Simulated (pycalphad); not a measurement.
All values are pycalphad results on the COST 507 light-alloy database (1999) (1 atm), not direct measurements. The database dates from 1999; later assessments differ in places, in temperatures and in the compounds included. Kinetics are ignored, which matters at the lower temperatures.

**Question.** How does the equilibrium phase assembly of Sn-42.7Zr (at.%) change on cooling from 2000 K to 520 K?

**Answer.** 
| T (K) | phases above | phases below |
|---|---|---|
| 1955.6 | liquid | liquid + SN3ZR5 |
| 1433.3 | liquid + SN3ZR5 | SN2ZR + SN3ZR5 |
Changes were sought between steps of 40 K, so a narrower field can be missed.

Database names, with the compositions (at.%) that they take in these runs: SN3ZR5: Zr 62 Sn 38; SN2ZR: Sn 67 Zr 33.
